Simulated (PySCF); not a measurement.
Gas-phase reaction: MoO2(OH)2 = MoO3 + O + H2

Energies from PySCF, thermal terms from the rigid-rotor harmonic-oscillator model, ideal gas at 1 bar. S°(298 K) at PBE0/def2-TZVP differs from the NASA 1993 table for MoO3 (+7 J/mol/K); whether the harmonic model or the table's entry is off was not settled. † marks an energy on the PBE0/def2-TZVP geometry and frequencies; other levels use their own. MP2 and CCSD(T) freeze the core. Open shells (unrestricted): O (multiplicity 3, electronic degeneracy 9); the rest are closed-shell singlets. Spin-orbit splitting is ignored; it lowers the true energy and changes the entropy of O. B3LYP is the form with VWN-RPA correlation. Mo: scalar-relativistic def2 core potential, no spin-orbit coupling. No R ln 2 is added for the mirror-image form of MoO2(OH)2. MP2 isn't extrapolated to the basis-set limit; its ΔH°(298 K) is 724.1 kJ in def2-SVP and 758.2 kJ in def2-TZVPP. CCSD(T) isn't extrapolated to the basis-set limit; its ΔH°(298 K) is 721.0 kJ in def2-SVP and 753.4 kJ in def2-TZVPP. The harmonic model lacks anharmonicity and excited electronic states, which grow with temperature; levels with a mode under 35 cm⁻¹ are left out. Strong static correlation: MoO3. Warning, large T1 diagnostic: MoO2(OH)2, MoO3 (CCSD(T)/def2-SVP†, CCSD(T)/def2-TZVPP†).

```json
[
 {"level": "B3LYP/def2-TZVP†", "ΔE electronic, kJ": "786", "ΔH°(298 K), kJ": "757", "ΔS°(298 K), J/K": "245", "ΔG°(1000 K), kJ": "512"},
 {"level": "CCSD(T)/def2-SVP†", "ΔE electronic, kJ": "749", "ΔH°(298 K), kJ": "721", "ΔS°(298 K), J/K": "245", "ΔG°(1000 K), kJ": "476"},
 {"level": "CCSD(T)/def2-TZVPP†", "ΔE electronic, kJ": "782", "ΔH°(298 K), kJ": "753", "ΔS°(298 K), J/K": "245", "ΔG°(1000 K), kJ": "508"},
 {"level": "M06-2X/def2-TZVP†", "ΔE electronic, kJ": "820", "ΔH°(298 K), kJ": "792", "ΔS°(298 K), J/K": "245", "ΔG°(1000 K), kJ": "547"},
 {"level": "MP2/def2-SVP†", "ΔE electronic, kJ": "752", "ΔH°(298 K), kJ": "724", "ΔS°(298 K), J/K": "245", "ΔG°(1000 K), kJ": "479"},
 {"level": "PBE0/def2-QZVP†", "ΔE electronic, kJ": "814", "ΔH°(298 K), kJ": "786", "ΔS°(298 K), J/K": "245", "ΔG°(1000 K), kJ": "540"},
 {"level": "PBE0/def2-SVP†", "ΔE electronic, kJ": "815", "ΔH°(298 K), kJ": "787", "ΔS°(298 K), J/K": "245", "ΔG°(1000 K), kJ": "541"},
 {"level": "PBE0/def2-TZVP", "ΔE electronic, kJ": "803", "ΔH°(298 K), kJ": "775", "ΔS°(298 K), J/K": "245", "ΔG°(1000 K), kJ": "529"},
 {"level": "r2SCAN/def2-TZVP†", "ΔE electronic, kJ": "806", "ΔH°(298 K), kJ": "778", "ΔS°(298 K), J/K": "245", "ΔG°(1000 K), kJ": "532"},
 {"level": "LDA/def2-TZVP†", "ΔE electronic, kJ": "960", "ΔH°(298 K), kJ": "932", "ΔS°(298 K), J/K": "245", "ΔG°(1000 K), kJ": "686"}
]
```
ΔH° is lowest at CCSD(T)/def2-SVP† and highest at LDA/def2-TZVP†. No reference value is set beside these.
